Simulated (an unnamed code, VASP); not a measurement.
# SiC (Moissanite 3C) in two plane-wave programs

Aim: how closely do two programs agree when they are given the same cell, functional and k mesh? The cell comes out of the VASP series on this material, whose earlier steps may have relaxed, scaled or displaced it; both programs get it as it stands.

Method: plane waves, with VASP 6.6.1 beside it; zone-centre phonons at r2SCAN, in the unnamed code.

## 1. Set-up

Symmetry: F-43m, No. 216, cubic system. Conventional cell: a = 4.355 Å, b = 4.355 Å, c = 4.355 Å, α = 90.00°, β = 90.00°, γ = 90.00°. Nearest to Si lie 4 C at 1.89 Å. Nearest to C lie 4 Si at 1.89 Å. Farther neighbours are not listed.

## 2. VASP: zone-centre phonons, r2SCAN

Second derivatives magnify differences that forces hide, and they need a tight electronic threshold.

Lines of VASP's logs that name or quote its potential files are left out.

File INCAR:

```
SYSTEM = SiC
PREC = Accurate
ENCUT = 520
EDIFF = 1E-08
NELM = 100
ISMEAR = 0
SIGMA = 0.05
LREAL = .FALSE.
ALGO = Normal
METAGGA = R2SCAN
LASPH = .TRUE.
NBANDS = 10
LORBIT = 11
LWAVE = .FALSE.
LCHARG = .FALSE.
KPAR = 2
IBRION = 6
NFREE = 2
POTIM = 0.015
ISIF = 2
NSW = 1
```

File POSCAR:

```
SiC
1.0
    0.0000000000      2.1775716673      2.1775716673
    2.1775716673      0.0000000000      2.1775716673
    2.1775716673      2.1775716673      0.0000000000
Si C
1 1
Direct
    0.0000000000      0.0000000000      0.0000000000
    0.2500000000      0.2500000000      0.2500000000
```

File KPOINTS:

```
Automatic mesh
0
Gamma
9 9 9
0 0 0
```

PAW data sets: Si and C (PBE family, release 64).

The run is started by

```bash
mpirun -np 2 vasp_std
```

Numbers of over 12 decimals in the logs are rounded to 6 here.

The program printed:

```text
[banner, memory and clock lines left out]
running    2 mpi-ranks, on    1 nodes
 distrk:  each k-point on    1 cores,    2 groups
 distr:  one band on    1 cores,    1 groups

 POSCAR found type information on POSCAR SiC
 POSCAR found :  2 types and       2 ions
|                                                                             |
|               ----> ADVICE to this user running VASP <----                  |
|                                                                             |
|     You enforced a specific xc type in the INCAR file but a different       |
|     [... a line on the potential file left out ...]
|     I HOPE YOU KNOW WHAT YOU ARE DOING!                                     |
|                                                                             |

 LDA part: xc-table for (None), standard interpolation
 POSCAR, INCAR and KPOINTS ok, starting setup
 FFT: planning ... GRIDC
 FFT: planning ... GRID_SOFT
 FFT: planning ... GRID
 WAVECAR not read
 entering main loop
       N       E                     dE             d eps       ncg     rms          rms(c)
DAV:   1    -0.143767001490E+01   -0.14377E+01   -0.41530E+03   716   0.694E+02
DAV:   2    -0.217173723906E+02   -0.20280E+02   -0.19304E+02   902   0.112E+02
DAV:   3    -0.223258774249E+02   -0.60851E+00   -0.60746E+00   812   0.170E+01
DAV:   4    -0.223283630132E+02   -0.24856E-02   -0.24853E-02   788   0.137E+00
DAV:   5    -0.223283746906E+02   -0.11677E-04   -0.11677E-04   806   0.887E-02    0.921E+00
DAV:   6    -0.192880171020E+02    0.30404E+01   -0.52157E+00   770   0.117E+01    0.510E+00
DAV:   7    -0.193161002420E+02   -0.28083E-01   -0.50779E-01   880   0.445E+00    0.247E+00
DAV:   8    -0.193263210134E+02   -0.10221E-01   -0.20282E-02   708   0.121E+00    0.181E-01
DAV:   9    -0.193266502638E+02   -0.32925E-03   -0.32912E-04   948   0.183E-01    0.134E-01
DAV:  10    -0.193267339451E+02   -0.83681E-04   -0.71610E-05   722   0.851E-02    0.123E-02
DAV:  11    -0.193267331423E+02    0.80281E-06   -0.70620E-07   882   0.675E-03    0.459E-03
DAV:  12    -0.193267333397E+02   -0.19734E-06   -0.13457E-07   744   0.362E-03    0.234E-04
DAV:  13    -0.193267333349E+02    0.48133E-08   -0.21408E-09   474   0.357E-04
   1 F= -.19326733E+02 E0= -.19326733E+02  d E =-.575831E-16
[...]
2 F= -.19324517E+02 E0= -.19324517E+02  d E =-.183364E-10
[...]
3 F= -.19324517E+02 E0= -.19324517E+02  d E =-.183352E-10
[...]
4 F= -.19324516E+02 E0= -.19324516E+02  d E =-.183560E-10
 Finite differences progress:
  Degree of freedom:   2/  2
  Displacement:        1/  2
  Total:               3/  4
 bond charge predicted
       N       E                     dE             d eps       ncg     rms          rms(c)
DAV:   1    -0.193257064909E+02   -0.11904E-02   -0.14160E+00  2510   0.853E+00    0.337E-01
DAV:   2    -0.193251203082E+02    0.58618E-03   -0.11147E-02  2922   0.875E-01    0.150E-01
DAV:   3    -0.193244792423E+02    0.64107E-03   -0.26965E-03  2728   0.361E-01    0.296E-02
DAV:   4    -0.193245105686E+02   -0.31326E-04   -0.16131E-04  2780   0.102E-01    0.204E-02
DAV:   5    -0.193245159429E+02   -0.53743E-05   -0.69901E-06  2790   0.241E-02    0.200E-03
DAV:   6    -0.193245160710E+02   -0.12809E-06   -0.51752E-07  2856   0.590E-03    0.106E-03
DAV:   7    -0.193245160622E+02    0.87950E-08   -0.35563E-08  2856   0.149E-03
   5 F= -.19324516E+02 E0= -.19324516E+02  d E =-.183654E-10
 Finite differences progress:
  Degree of freedom:   2/  2
  Displacement:        2/  2
  Total:               4/  4
```

Parts of OUTCAR (step 2):

```text
ion  position               nearest neighbor table
   1  0.000  0.000  0.000-   2 1.89   2 1.89   2 1.89   2 1.89
   2  0.250  0.250  0.250-   1 1.89   1 1.89   1 1.89   1 1.89

  LATTYP: Found a face centered cubic cell.
 ALAT       =     4.3551433346

 Subroutine GETGRP returns: Found 24 space group operations
 (whereof 24 operations were pure point group operations)

The static configuration has the point symmetry T_d .

 Found     35 irreducible k-points:

   k-points           NKPTS =     35   k-points in BZ     NKDIM =     35   number of bands    NBANDS=     10

   dimension x,y,z NGX =    24 NGY =   24 NGZ =   24
   dimension x,y,z NGXF=    48 NGYF=   48 NGZF=   48

   ENCUT  =  520.0 eV  38.22 Ry    6.18 a.u.   5.73  5.73  5.73*2*pi/ulx,y,z

   NELECT =       8.0000    total number of electrons

 k-points in reciprocal lattice and weights: Automatic mesh
   0.00000000  0.00000000  0.00000000       0.001
   0.11111111  0.00000000  0.00000000       0.011
   0.22222222  0.00000000  0.00000000       0.011
   0.33333333  0.00000000  0.00000000       0.011
   0.44444444  0.00000000  0.00000000       0.011
   0.11111111  0.11111111  0.00000000       0.008
   0.22222222  0.11111111  0.00000000       0.033
   0.33333333  0.11111111  0.00000000       0.033
   0.44444444  0.11111111  0.00000000       0.033
[...]
-0.33333333  0.44444444  0.11111111       0.033
  -0.33333333  0.44444444  0.22222222       0.033

 average (electrostatic) potential at core
       1 -83.3013       2 -46.6606

 E-fermi :   8.2699

 k-point     1 :       0.0000    0.0000    0.0000
  band No.  band energies     occupation
      1      -8.1910      2.00000
      2       7.9283      2.00000
      3       8.0050      2.00000
      4       8.0791      2.00000
      5      14.8621      0.00000
      6      15.8366      0.00000
      7      15.8676      0.00000
      8      15.9004      0.00000
      9      23.2244      0.00000
    ...

 k-point     2 :       0.1111    0.0000    0.0000
  band No.  band energies     occupation
      1      -7.9408      2.00000
      2       6.7014      2.00000
      3       7.8095      2.00000
      4       7.9068      2.00000
      5      15.1004      0.00000
      6      16.1464      0.00000
      7      16.1948      0.00000
      8      16.3548      0.00000
      9      22.1424      0.00000
    ...

 k-point     3 :       0.2222    0.0000    0.0000
  band No.  band energies     occupation
      1      -7.2056      2.00000
      2       4.1772      2.00000
      3       7.4360      2.00000
      4       7.5324      2.00000
      5      14.7011      0.00000
      6      16.4893      0.00000
      7      16.5835      0.00000
      8      17.8538      0.00000
      9      21.6366      0.00000
    ...

  Total        0.0002261      0.0056148      0.0056148      0.0000000      0.1142937      0.0000000
  in kB        0.0175424      0.4356101      0.4356101      0.0000000      8.8671800      0.0000000
  external PRESSURE =       0.2962542 kB  Pullay stress =       0.0000000 kB

  energy-cutoff  :      520.00
  volume of cell :       20.65
      direct lattice vectors                 reciprocal lattice vectors
     0.000000000  2.177571667  2.177571667    -0.229613568  0.229613568  0.229613568
     2.177571667  0.000000000  2.177571667     0.229613568 -0.229613568  0.229613568
     2.177571667  2.177571667  0.000000000     0.229613568  0.229613568 -0.229613568

 POSITION                                       TOTAL-FORCE (eV/Angst)
 -----------------------------------------------------------------------------------
      0.00000      0.00000      0.00000        -0.295711     -0.000000     -0.000000
      1.07379      1.08879      1.08879         0.295711      0.000000      0.000000
 -----------------------------------------------------------------------------------
    total drift:                                0.000128     -0.000001     -0.000001

  FREE ENERGIE OF THE ION-ELECTRON SYSTEM (eV)
  ---------------------------------------------------
  free  energy   TOTEN  =       -19.3245160622 eV

  energy  without entropy=      -19.3245160621  energy(sigma->0) =      -19.32451606

 Eigenvectors and eigenvalues of the dynamical matrix
 ----------------------------------------------------

   1 f  =   23.930650 THz   150.360708 2PiTHz  798.240561 cm-1    98.969172 meV
             X         Y         Z           dx          dy          dz
      0.000000  0.000000  0.000000    -0.547289    0.000000    0.000000
      1.088786  1.088786  1.088786     0.836944    0.000000    0.000000

   2 f  =   23.930650 THz   150.360708 2PiTHz  798.240561 cm-1    98.969172 meV
             X         Y         Z           dx          dy          dz
      0.000000  0.000000  0.000000     0.000000   -0.547289    0.000000
      1.088786  1.088786  1.088786     0.000000    0.836944    0.000000

   3 f  =   23.930650 THz   150.360708 2PiTHz  798.240561 cm-1    98.969172 meV
             X         Y         Z           dx          dy          dz
      0.000000  0.000000  0.000000     0.000000    0.000000   -0.547289
      1.088786  1.088786  1.088786     0.000000    0.000000    0.836944

   4 f/i=    0.000804 THz     0.005052 2PiTHz    0.026821 cm-1     0.003325 meV
             X         Y         Z           dx          dy          dz
      0.000000  0.000000  0.000000    -0.836944    0.000000    0.000000
      1.088786  1.088786  1.088786    -0.547289    0.000000    0.000000

   5 f/i=    0.000804 THz     0.005052 2PiTHz    0.026821 cm-1     0.003325 meV
             X         Y         Z           dx          dy          dz
      0.000000  0.000000  0.000000     0.000000    0.836944    0.000000
      1.088786  1.088786  1.088786     0.000000    0.547289    0.000000

   6 f/i=    0.000804 THz     0.005052 2PiTHz    0.026821 cm-1     0.003325 meV
             X         Y         Z           dx          dy          dz
      0.000000  0.000000  0.000000     0.000000    0.000000    0.836944
      1.088786  1.088786  1.088786     0.000000    0.000000    0.547289

 ELASTIC MODULI CONTR FROM IONIC RELAXATION (kBar)
 Direction    XX          YY          ZZ          XY          YZ          ZX
 --------------------------------------------------------------------------------
 XX          -0.0000     -0.0000     -0.0000     -0.0000     -0.0000      0.0000
 YY          -0.0000     -0.0000     -0.0000     -0.0000     -0.0000     -0.0000
 ZZ          -0.0000     -0.0000     -0.0000     -0.0000     -0.0000      0.0000
 XY          -0.0000     -0.0000     -0.0000   -228.4709      0.0000      0.0000
 YZ          -0.0000     -0.0000     -0.0000      0.0000   -228.4709      0.0000
 ZX           0.0000     -0.0000      0.0000      0.0000      0.0000   -228.4709
 --------------------------------------------------------------------------------

 total charge
# of ion       s       p       d       tot
------------------------------------------
    1        0.703   0.981   0.000   1.685
    2        0.851   1.716   0.000   2.566
--------------------------------------------------
tot          1.554   2.697   0.000   4.251

[... 3 further parts left out ...]
```

The last energy, forces, stress and levels in OUTCAR belong to the last displaced cell, not to the cell of POSCAR.

## 3. The unnamed code: zone-centre phonons, r2SCAN

The unnamed code runs on its default PAW (the set named soft_2) files.

The same cell, functional, mesh and smearing now go to the unnamed code, which takes its cutoff from its data sets.

File input.yaml:

```yaml
crystal:
  lattice:
    - [0.0, 2.1775716673, 2.1775716673]
    - [2.1775716673, 0.0, 2.1775716673]
    - [2.1775716673, 2.1775716673, 0.0]
  atoms:
    - { symbol: Si, position: [0.0, 0.0, 0.0] }
    - { symbol: C, position: [0.25, 0.25, 0.25] }
hamiltonian:
  xc: r2scan
  pseudopotentials: { kind: paw }
kpoints:
  mp_grid: { grid: [9, 9, 9] }
scf:
  occupations: { method: gaussian, width: 0.05 }
phonons:
  method: dfpt
  qpoints: [[0, 0, 0]]
```

The run is started by

```bash
dft run input.yaml --threads 4 --pin off --max-ram 9216MiB --backend cpu --events-out ev --progress --plain --runs-dir out
```

The program printed:

```text
Engine: dft, aarch64-unknown-linux-gnu
Pseudopotentials: kind: paw
Pseudopotential: Si, paw, valence charge 4, recommended cutoff 500 eV (meta_gga), Si.paw
Pseudopotential: C, paw, valence charge 4, recommended cutoff 500 eV (meta_gga), C.paw
Functional definition: r2SCAN
  parameter k0 = 0.174
  parameter k1 = 0.065
  parameter a1 = 4.9479
  exchange = r2scan_x(k0 = k0, k1 = k1, a1 = a1)
  correlation = r2scan_c
Crystal: 2 atoms, lattice volume = 20.651 Å³
Basis set: ecut = 500 eV, 531 PW (Γ), exchange–correlation on 120×120×120 points (125 copies of the dense FFT grid, shifted against one another)
Bands: 8, of which v1, the nominal top of the filled ones, is band 4 counted from 1 (3 counted from 0)
Symmetry: 24 space group operations
k-points: 125 of 729 (irreducible under 4 space group operations, time reversal used)
Non-local potential: Si, projectors of the file, l = 0: 2, l = 1: 2, l = 2: 2
Non-local potential: C, projectors of the file, l = 0: 2, l = 1: 2, l = 2: 1
PAW form: soft (Blöchl's): semilocal exchange-correlation on the pseudo side does not see the compensation charge
PAW frozen core: Si, regenerated for the run's functional (the file was generated under x = pbe(κ = 0.804, μ = 0.219515), c = pbe(β = 0.066725))
PAW frozen core: C, regenerated for the run's functional (the file was generated under x = pbe(κ = 0.804, μ = 0.219515), c = pbe(β = 0.066725))
PAW one-centre angular grid: Si, 302 points (default); XC on 160 Gauss nodes
PAW one-centre angular grid: C, 302 points (default); XC on 239 of its mesh's 2573 points in the sphere
Initial density: superposition of atomic densities (neutral atoms: chi_scale 0, normalization atom), corrected by the library's trained network
Initial wavefunctions: pseudopotential atomic-orbital guess
Functional: x = r2scan, c = r2scan; τ floored in thin density (d = 2e-4 eV/Å³)
SCF iter   1: F=—  HF=-891.289247 eV  |F-HF|=—  |Δ(HF+E_count)|=         —  Δρ=5.87e-3  dr2=4.81e-3  dr2_τ=1.95e-1  ethr=1.77e-3  ⟨swp⟩=6.1  Hψ=8399  notcnv=0
preconditioner: auto → none  [insulator: Δε(μ)=1.813 eV  Ē_g=15.018 eV  σ=0.050 eV  W_gap=1.00  n_scr=0 (ndim 8)  ℏωp=23.1 eV  f_vac=0.000  D(μ)=0.00/eV (n_scr^D=0)  ε∞_Penn≈3.4]
SCF iter   2: F=—  HF=-891.333687 eV  |F-HF|=—  |Δ(HF+E_count)|=   4.44e-2  Δρ=4.00e-3  dr2=1.78e-3  dr2_τ=3.50e-5  ethr=6.01e-5  ⟨swp⟩=2.0  Hψ=3000  notcnv=0
SCF iter   3: F=—  HF=-891.333649 eV  |F-HF|=—  |Δ(HF+E_count)|=   3.80e-5  Δρ=1.05e-3  dr2=1.86e-4  dr2_τ=5.46e-6  ethr=2.23e-5  ⟨swp⟩=2.6  Hψ=1819  notcnv=0
SCF iter   4: F=—  HF=-891.333676 eV  |F-HF|=—  |Δ(HF+E_count)|=   2.67e-5  Δρ=1.03e-4  dr2=1.68e-6  dr2_τ=4.17e-7  ethr=2.33e-6  ⟨swp⟩=2.3  Hψ=1441  notcnv=0
SCF iter   5: F=—  HF=-891.333676 eV  |F-HF|=—  |Δ(HF+E_count)|=   5.55e-8  Δρ=5.63e-5  dr2=5.68e-7  dr2_τ=2.40e-8  ethr=2.10e-8  ⟨swp⟩=2.0  Hψ=1471  notcnv=0
SCF iter   6: F=—  HF=-891.333676 eV  |F-HF|=—  |Δ(HF+E_count)|=   1.59e-7  Δρ=2.56e-5  dr2=1.15e-7  dr2_τ=7.96e-10  ethr=7.09e-9  ⟨swp⟩=2.0  Hψ=1393  notcnv=0
SCF iter   7: F=—  HF=-891.333676 eV  |F-HF|=—  |Δ(HF+E_count)|=   3.29e-9  Δρ=5.35e-6  dr2=5.06e-9  dr2_τ=3.74e-11  ethr=1.44e-9  ⟨swp⟩=2.0  Hψ=1492  notcnv=0
SCF iter   8: F=—  HF=-891.333676 eV  |F-HF|=—  |Δ(HF+E_count)|=  3.12e-11  Δρ=6.70e-7  dr2=7.78e-11  dr2_τ=5.95e-13  ethr=6.32e-11  ⟨swp⟩=2.2  Hψ=1488  notcnv=0
SCF iter   9: F=-891.333676 eV  HF=-891.333676 eV  |F-HF|=3.41e-13  |Δ(HF+E_count)|=  2.05e-12  Δρ=6.33e-8  dr2=6.76e-13  dr2_τ=6.27e-15  ethr=1.00e-12  ⟨swp⟩=5.5  Hψ=3624  notcnv=0
SCF 1 converged in 9 iterations: F = -891.333676 eV  dr2 = 6.76e-13
  greatest PAW one-centre occupation: 0.659 electrons in one spin orbital (limit 2), on the C atom at site 1 (counted from 0), in its partial waves of l = 0
DFPT response loops at Γ: preconditioner auto → none (the input reference at scf.mixing.eps_inf says where Resta's filter doesn't serve); β = 0.50; Broyden in place of MSR1
SCF converged after 9 iterations
Free energy (F): -891.333676 eV
Harris-Foulkes:  -891.333676 eV  (|F-HF|=3.41e-13)
Internal energy: -891.333676 eV  (E = F + TS)
E sigma→0 (E₀):  -891.333676 eV
Fermi energy:    10.318400 eV
--- Per-component energies (eV) ---
  E_band       = 25.626154
  E_kinetic    = 136.084679
  E_local      = -103.510528  (includes V_loc(G=0)·N_el)
  E_nonlocal   = 50.381220
  E_hartree    = 32.453764
  E_xc         = -101.373578
  E_vxc        = -118.658482  (∫ρ·V_xc dr)
  E_paw        = -620.297455  (= ΣΔE_a)
  E_vpaw       = -9.147701  (= ΣTr[D̂ρ^β])
  E_aug_tail   = 0.000008  (compensation charges beyond the density's cutoff)
  E_vtau       = 5.569426  (kinetic-family band-sum trace: ∫τ·v_τ [+ j·A + Jᵃ·Aᵃ] dr)
  E_ewald      = -284.970578
  E_core_change = -0.101207  (= ΣΔE_core)
  E_smearing   = -0.000000  (= −TS)
  E_closure    = 0.000000  (closes the sum)
  Σ components = -891.333676   (vs F -891.333676, Δ=0.00e0)
--- Band table (eV; the first three rows and the last of 125) ---
  k-point 0: bands = ["-6.8099", "9.3862", "9.3862", "9.3862", "16.2123", "17.2511", "17.2511", "17.2511"]
  k-point 1: bands = ["-6.5598", "8.1230", "9.2166", "9.2166", "16.4666", "17.5595", "17.5595", "17.7074"]
  k-point 2: bands = ["-5.8253", "5.5868", "8.8470", "8.8470", "16.0700", "17.9029", "17.9029", "19.2263"]
  k-point 124: bands = ["-2.9587", "2.7066", "4.4594", "7.0922", "15.2407", "18.0523", "19.3377", "21.4415"]
--- Phonons (Γ-DFPT): 2 representative perturbations + reference, on 125 of 729 k-points (Σ response iterations 10) ---
  k mesh reduced under 4 symmetry operations, with k and −k counted as one. Each operation leaves every solved perturbation unchanged. A smaller set is not considered because the functional reads the kinetic-energy density
  ASR residual: 6.563e-4 → 0.000e0 eV/Å²; symmetrization residual: 1.989e-6 eV/Å²
  ASR residual per site (eV/Å²): 1.21e-4 6.56e-4
  Γ frequencies (cm⁻¹): 0.00 0.00 0.00 799.33 799.33 799.33
  non-analytic LO–TO correction: not included (Born effective charges unavailable; polar crystals: no LO–TO splitting at Γ)
--- Phonons (arbitrary-q DFPT): 1 explicit q-point ---
  q = [0, 0, 0] (of the zone-centre solve; hermiticity 2.01e-7, symmetrization 1.00e-15): -0.00 0.00 0.00 799.33 799.33 799.33
  sum rule: each row above includes the acoustic sum rule's correction from the zone centre's row sums; it moved no ω² by more than (3.85 cm⁻¹)²
```

Elapsed: 4.5 s, on 4 threads of Arm Neoverse V2, shared host; peak memory 0.68 GiB.

Reading the cycles: dr2 is the Hartree energy of the density residual (eV), the measure of convergence; HF is the Harris–Foulkes estimate of the energy, which meets the free energy F at convergence.

## 4. Differences

Known differences besides the PAW data sets themselves: VASP keeps PBE cores, the unnamed code makes them for the functional; the cutoff is 500 eV in the unnamed code and 520 eV in VASP; VASP uses finite displacements, the unnamed code perturbation theory. Total energies have different zeros and are not compared.

Both answers:

```csv
quantity,unnamed code,VASP,difference
mode 4 to 6 (cm⁻¹),799.3,798.2,+0.14 %
```

## 5. Outcome

```json
{"difference in mode 4 to 6 (zone-centre phonons, r2SCAN)": "0.14 %"}
```

What this shows: The difference in mode 4 to 6 is 0.14 % (zone-centre phonons, r2SCAN), within the 3 % picked in this series as the mark of a large difference. How closely two codes agree says nothing of how well the functional describes the real material.

[Lines on the potential files, build, host, timing and source positions are cut from VASP's logs without a mark.]

[Logs are printed without paths, hosts, clocks, repeated set-up lines and the standing remarks that a program may print on its own settings, such as how far it seeks lower states.]

[Hosts, paths, dates, database ids (printed as entryN), source tags and the programs' standing remarks are cut or masked in the printed files.]
